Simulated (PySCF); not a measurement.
Gas-phase reaction: 3 (CH₃)₃Si + 2 SiH₄ → 2 (CH₃)₃SiH + 3 CH₃SiH₂

Computed with PySCF (xtb for GFN2) and rigid-rotor harmonic-oscillator thermochemistry at 1 bar. † marks an energy on the PBE0/def2-TZVP geometry and frequencies; other levels use their own. MP2 freezes the core. 6-31G* has spherical d functions here. Open shells (unrestricted): (CH₃)₃Si (multiplicity 2), CH₃SiH₂ (multiplicity 2); the rest are closed-shell singlets. GFN2 has no spin-polarisation term. B3LYP is the form with VWN-RPA correlation. (CH₃)₃Si, CH₃SiH₂: computed as isolated molecules; such fragments, hydroxides, amides, oligomers or adducts are transient or little studied in the gas. MP2 isn't extrapolated to the basis-set limit; its ΔH°(298 K) is -19.4 kJ in def2-SVP and -15.1 kJ in def2-TZVPP. The harmonic model lacks anharmonicity and excited electronic states, which grow with temperature; levels with a mode under 35 cm⁻¹ are left out. Internal rotation in (CH₃)₃Si, (CH₃)₃SiH, CH₃SiH₂ is treated as a harmonic vibration of one conformer, which makes the entropy rough.

| level | ΔE electronic, kJ | ΔH°(298 K), kJ | ΔS°(298 K), J/K | ΔG°(1200 K), kJ |
|---|---|---|---|---|
| B3LYP/6-31G* | -15 | -17 | 43 | -69 |
| BLYP/def2-TZVP† | -10 | -11 | 45 | -65 |
| GFN2-xTB | 18 | 15 | 46 | -43 |
| HF/def2-TZVP† | -20 | -22 | 45 | -76 |
| M06-2X/def2-TZVP† | -13 | -14 | 45 | -69 |
| MP2/def2-TZVPP† | -14 | -15 | 45 | -69 |
| PBE/def2-SVP | -12 | -12 | 42 | -63 |
| PBE0/def2-SVP† | -17 | -19 | 45 | -73 |
| PBE0/def2-TZVP | -14 | -16 | 45 | -70 |
| LDA/def2-TZVP† | -9 | -10 | 45 | -64 |
| ωB97M-V/def2-TZVP† | -18 | -20 | 45 | -74 |
ΔH° is lowest at HF/def2-TZVP† and highest at GFN2-xTB. No reference value is set beside these.
